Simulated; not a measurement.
# BaSrCeTiO6 (F-43m): converging the G0W0 gap, part 2 of 2

Aim: see how the G0W0 gap of BaSrCeTiO6 (F-43m) on PBE moves with empty bands and screening cutoff, and what each rung costs.

G0W0 on PBE, plane waves, PAW; PAW set soft_1. Known limits of the many-body steps: not at the basis limit; f levels unsure; no spin polarisation; f levels unsure; no spin-orbit coupling; coarse k mesh.

So far. Step 4 (821 empty bands, screening to 180 eV): Against the run with 4×4×4 mesh, 381 empty bands, screening to 108 eV, PAW set soft_1 files, the gap moves by +0.07 eV.

In doubt: one-shot GW on d or f shells is unsure (steps 2, 3, 4, 5, 6, 7), so the values of those runs are not to be relied on.

### Step 5. Changing the k mesh: 2×2×2 mesh, 381 empty bands, screening to 108 eV, PAW set soft_1 files

A second mesh at equal bands and cutoff isolates the sampling error. Bands and cutoff differ from the step before, so it is read against an earlier run that matches them.

File input.yaml:

```yaml
crystal:
  lattice:
    - [0.0, 4.21455914, 4.21455914]
    - [4.21455914, 0.0, 4.21455914]
    - [4.21455914, 4.21455914, 0.0]
  atoms:
    - { symbol: Ba, position: [0.25, 0.25, 0.25] }
    - { symbol: Sr, position: [0.75, 0.75, 0.75] }
    - { symbol: Ce, position: [0.0, 0.0, 0.0] }
    - { symbol: Ti, position: [0.5, 0.5, 0.5] }
    - { symbol: O, position: [0.73552437, 0.26447563, 0.26447563] }
    - { symbol: O, position: [0.26447563, 0.73552437, 0.73552437] }
    - { symbol: O, position: [0.73552437, 0.73552437, 0.26447563] }
    - { symbol: O, position: [0.26447563, 0.26447563, 0.73552437] }
    - { symbol: O, position: [0.26447563, 0.73552437, 0.26447563] }
    - { symbol: O, position: [0.73552437, 0.26447563, 0.73552437] }
kpoints:
  mp_grid: { grid: [2, 2, 2] }
hamiltonian:
  xc: pbe
  pseudopotentials: { kind: paw, paw: { folder: soft_1 } }
scf:
  occupations: { method: fixed }
gw:
  n_empty_bands: 381
  ecut_chi: 108
  qp_bands: [v3, c3]
  qp_kpoints: band_edges
  screening: { model: contour_deformation }
```

Started as:

```
dft run input.yaml --threads 2 --pin off --max-ram 92160MiB --backend cuda --events-out ev --progress --plain --runs-dir out --devices 1 --max-vram 13GiB
```

Numbers of over 12 decimals in the logs are rounded to 6 here.

The program printed:

```text
GPUs: using 1 of 1 available (devices: 1).
[...]
GPU FFT provider: cuFFT
GPU libraries: cuBLAS 13.8.2, cuFFT 12.4.0, cuSOLVER 12.3.4
Crystal: 10 atoms, lattice volume = 149.722 Å³
Basis set: ecut = 420 eV, 2891 PW (Γ)
Bands: 50, of which v1, the nominal top of the filled ones, is band 40 counted from 1 (39 counted from 0)
Symmetry: 24 space group operations
[...]
k-points: 3 of 8
[...]
2    39      8.6987   -26.2933     4.1966   -21.9706  0.7197     8.5722     8.5726  root
     2    40      8.9239   -25.3289     4.7525   -20.2999  0.7110     8.6458     8.6475  root
     2    41     11.1800   -22.4023   -12.7749   -37.2268  0.5770    13.6525    13.2296  root ?
     2    42     11.4699   -23.4235   -12.1571   -37.6319  0.5777    13.9255    13.5211  root ?
     2    43     11.4699   -23.4235   -12.1571   -37.6319  0.5777    13.9255    13.5211  root ?
[key lines of the parts left out:]
SCF converged after 12 iterations
Free energy (F): -21989.959042 eV
Fermi energy:    8.979915 eV
```

Run time: 11 s. Hardware: 1 × NVIDIA H100 80GB HBM3 (shared by 6 runs) with 2 threads of AMD EPYC 7R13 (Zen 3), shared host; peak memory 1.3 GiB; 10 s of CPU time.

This step gave:

- bands summed: 421
- RPA ε∞ on this mesh (eigenvalues): 5.797, 5.797, 5.797
- plane waves in the screening matrix: 387
- G0W0 gap on the mesh: 4.514 eV
- k of the valence top: 0, 0, 0
- k of the conduction bottom: 0, 0, 0
- starting gap on the mesh: 2.195 eV
- least direct G0W0 gap on the computed points: 4.514 eV

Against the run with 4×4×4 mesh, 381 empty bands, screening to 108 eV, PAW set soft_1 files, the gap moves by +0.03 eV, while the start moved by +0.04 eV.

### Step 6. Changing the frequency model: 4×4×4 mesh, 821 empty bands, screening to 180 eV, plasmon pole, PAW set soft_1 files

A plasmon pole stands in for the full frequency dependence of the screening; this run shows what that costs in accuracy. Bands and cutoff differ from the step before, so it is read against an earlier run that matches them.

Changes to input.yaml since step 5:

```diff
@@ -17,3 +17,3 @@
 kpoints:
-  mp_grid: { grid: [2, 2, 2] }
+  mp_grid: { grid: [4, 4, 4] }
 hamiltonian:
@@ -24,6 +24,6 @@
 gw:
-  n_empty_bands: 381
-  ecut_chi: 108
+  n_empty_bands: 821
+  ecut_chi: 180.0
   qp_bands: [v3, c3]
   qp_kpoints: band_edges
-  screening: { model: contour_deformation }
+  screening: { model: godby_needs }
```

The program printed:

```text
GPUs: using 1 of 1 available (devices: 1).
[...]
GPU FFT provider: cuFFT
GPU libraries: cuBLAS 13.8.2, cuFFT 12.4.0, cuSOLVER 12.3.4
Crystal: 10 atoms, lattice volume = 149.722 Å³
Basis set: ecut = 420 eV, 2891 PW (Γ)
Bands: 50, of which v1, the nominal top of the filled ones, is band 40 counted from 1 (39 counted from 0)
Symmetry: 24 space group operations
[...]
k-points: 8 of 64 (time reversal used)
[...]
1    39      8.7277   -25.0485     4.4618   -20.1965  0.7526     8.3366     8.3375  root
[...]
7    40      8.8526   -25.8855     4.2103   -21.3649  0.7561     8.5418     8.5423  root
     7    41     11.1200   -22.4773   -12.2486   -37.3295  0.6869    13.7961    13.7236  root
     7    42     11.3813   -22.9637   -11.3505   -36.8385  0.6900    13.9647    13.9057  root
     7    43     11.3821   -22.9371   -11.3330   -36.7903  0.6902    13.9610    13.9022  root
[key lines of the parts left out:]
SCF converged after 12 iterations
Free energy (F): -21990.089040 eV
Fermi energy:    8.951310 eV
```

It took 91 s on 1 × NVIDIA H100 80GB HBM3 (shared by 6 runs) with 2 threads; peak memory 5.6 GiB; 2.4 min of CPU time.

This step gave:

```yaml
bands_summed: 861
plasmon_pole_fit_frequency: 27.14 eV
rpa_eps_infinity_on_this_mesh_eigenvalues: 5.514, 5.514, 5.514
plane_waves_in_the_screening_matrix: 869
g0w0_gap_on_the_mesh: 5.102 eV
k_of_the_valence_top: 0, 0, 0
k_of_the_conduction_bottom: 0, 0, -0.5
starting_gap_on_the_mesh: 2.160 eV
least_direct_g0w0_gap_on_the_computed_points: 5.123 eV
```

Against the run with 4×4×4 mesh, 821 empty bands, screening to 180 eV, PAW set soft_1 files, the gap moves by +0.55 eV.

### Step 7. Changing the files and raising the bands: 4×4×4 mesh, 1216 empty bands, screening to 234 eV, hard PAW files

Other atomic data (hard PAW) test the pseudisation: the cutoff goes from 420 to 930 eV, with the same valence electrons. Bands and screening cutoff change too, so the step is no clean test of the files.

This step: G0W0 on PBE, plane waves, PAW.

Changes to input.yaml since step 6:

```diff
@@ -20,3 +20,3 @@
   xc: pbe
-  pseudopotentials: { kind: paw, paw: { folder: soft_1 } }
+  pseudopotentials: { kind: paw, source: dft }
 scf:
@@ -24,6 +24,6 @@
 gw:
-  n_empty_bands: 821
-  ecut_chi: 180.0
+  n_empty_bands: 1216
+  ecut_chi: 234.0
   qp_bands: [v3, c3]
   qp_kpoints: band_edges
-  screening: { model: godby_needs }
+  screening: { model: contour_deformation }
```

The program printed:

```text
GPUs: using 1 of 1 available (devices: 1).
[...]
GPU FFT provider: cuFFT
GPU libraries: cuBLAS 13.8.2, cuFFT 12.4.0, cuSOLVER 12.3.4
Crystal: 10 atoms, lattice volume = 149.722 Å³
Basis set: ecut = 930 eV, 9577 PW (Γ)
Bands: 50, of which v1, the nominal top of the filled ones, is band 40 counted from 1 (39 counted from 0)
Symmetry: 24 space group operations
[...]
k-points: 8 of 64 (time reversal used)
[...]
7    39      8.8306   -25.9598     3.9021   -21.4639  0.7117     8.2289     8.2368  root
     7    40      8.8806   -25.8768     3.9188   -21.3525  0.7122     8.2670     8.2752  root
     7    41     11.1554   -22.4152   -12.9579   -37.2458  0.5713    13.3153    13.0280  root ?
     7    42     11.4155   -22.8897   -12.0391   -36.7395  0.5777    13.4877    13.2262  root ?
     7    43     11.4162   -22.8629   -12.0198   -36.6911  0.5780    13.4848    13.2246  root ?
[key lines of the parts left out:]
SCF converged after 12 iterations
Free energy (F): -21980.839946 eV
Fermi energy:    8.981557 eV
```

The job ended after 2 min (1 × NVIDIA H100 80GB HBM3 (shared by 6 runs) with 2 threads; peak memory 5.4 GiB).

Numbers from this step:

* bands summed: 1256
* RPA ε∞ on this mesh (eigenvalues): 5.506, 5.506, 5.506
* plane waves in the screening matrix: 1243
* G0W0 gap on the mesh: 4.690 eV
* k of the valence top: 0, 0, 0
* k of the conduction bottom: 0, 0, 0
* starting gap on the mesh: 2.165 eV
* least direct G0W0 gap on the computed points: 4.690 eV

Against the run with 4×4×4 mesh, 821 empty bands, screening to 180 eV, PAW set soft_1 files, the gap moves by +0.14 eV.

### Step 8. Convergence and cost

Times are wall times on 1 × NVIDIA H100 80GB HBM3 (shared by 6 runs) with 2 threads of AMD EPYC 7R13 (Zen 3), shared host, good to a factor of about two.

| mesh | files | frequency | bands summed | cutoff (eV) | start (eV) | G0W0 (eV) | time | host memory (GiB) |
| --- | --- | --- | --- | --- | --- | --- | --- | --- |
| 4×4×4 | PAW set soft_1 | contour deformation | 174 | 54 | 2.160 | 4.852 | 14 s | 1.2 |
| 4×4×4 | PAW set soft_1 | contour deformation | 421 | 108 | 2.160 | 4.481 | 21 s | 1.6 |
| 4×4×4 | PAW set soft_1 | contour deformation | 861 | 180 | 2.160 | 4.549 | 38 s | 2.6 |
| 2×2×2 | PAW set soft_1 | contour deformation | 421 | 108 | 2.195 | 4.514 | 11 s | 1.3 |
| 4×4×4 | PAW set soft_1 | plasmon pole | 861 | 180 | 2.160 | 5.102 | 91 s | 5.6 |
| 4×4×4 | hard PAW | contour deformation | 1256 | 234 | 2.165 | 4.690 | 2 min | 5.4 |

How the two edges are built up, in eV (the quasiparticle level is the starting level plus Σx plus Σc less Vxc):

| run | edge | start | Σx | Σc | Vxc | Z | QP |
| --- | --- | --- | --- | --- | --- | --- | --- |
| 174 bands | valence top | 8.85 | -25.89 | 4.63 | -21.36 | 0.73 | 8.96 |
| 174 bands | conduction bottom | 11.11 | -22.42 | -12.14 | -37.26 | 0.59 | 13.81 |
| 421 bands | valence top | 8.95 | -25.39 | 4.67 | -20.47 | 0.71 | 8.69 |
| 421 bands | conduction bottom | 11.11 | -22.42 | -12.77 | -37.26 | 0.58 | 13.18 |
| 861 bands | valence top | 8.95 | -25.39 | 4.45 | -20.47 | 0.71 | 8.47 |
| 861 bands | conduction bottom | 11.11 | -22.42 | -12.92 | -37.26 | 0.57 | 13.02 |

 Where G0W0 reorders the edges (174 bands), the two states listed lie further apart at the start than the starting gap.

### Step 9. Results

| Property | Result |
| --- | --- |
| 174 bands, 54 eV | 4.852 eV |
| 421 bands, 108 eV | 4.481 eV |
| 861 bands, 180 eV | 4.549 eV |
| mesh and start | 4×4×4, PBE |

**Reading.** From 174 to 861 bands the gap moves by −0.30 eV while the time grows 2.8-fold. The gap turns back along the series, so no limit is drawn from it. On the 2×2×2 mesh in place of 4×4×4 the gap differs by +0.03 eV, of which +0.04 eV is already in the start. The plasmon-pole model gives +0.55 eV against contour deformation, 23 % of the correction, and saved no time in this program. With hard PAW files and 1256 bands the gap is 4.69 eV. Empty 4f levels lie among the conduction bands. Their place in the start is unsure; it enters the screening, and the edge itself where they lie low. The runs have no spin polarisation. For a closed low-spin shell that is the natural state; where a d or f shell is open it is a constraint, and the gap is then not the crystal's own. The compound holds f electrons or empty f levels, where one-shot G0W0 is unsure. The many-body steps are scalar-relativistic: spin-orbit coupling is not in them. The program marks a band-edge row as in doubt, so the gap is less sure than its digits.

[Paths, hosts, dates, memory and timing lines, banners, echoed tables and standing remarks are left out of the program output.]

[Logs are printed without paths, hosts, clocks, repeated set-up lines and the standing remarks that a program may print on its own settings, such as how far it seeks lower states.]

[Runs of the session that timed out or met a known fault of the program may be left out.]

[Cells called generated may have been cut or substituted from an entry of the Crystallography Open Database or the Materials Project.]

[Hosts, paths, dates, database ids (printed as entryN), source tags and the programs' standing remarks are cut or masked in the printed files.]
